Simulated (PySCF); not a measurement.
Gas-phase reaction: C2H2 (acetylene) + 3 C2H5OH + 2 CO ⇌ 5 CH3CHO (ethanal)

Method: PySCF energies plus ideal-gas RRHO corrections (1 bar). Table values come from the NASA 1993 polynomials. † marks an energy on the PBE0/def2-TZVP geometry and frequencies; other levels use their own. 6-31G* has spherical d functions here. All species are closed-shell singlets. B3LYP is the form with VWN-RPA correlation.

B3LYP/6-31G* gives ΔH°(298 K) = -274.5 kJ.

Task: What does PBE/def2-TZVP† give, and where does the table lie?

Result: PBE/def2-TZVP†: -251.5 kJ. Table: -133.2 kJ.
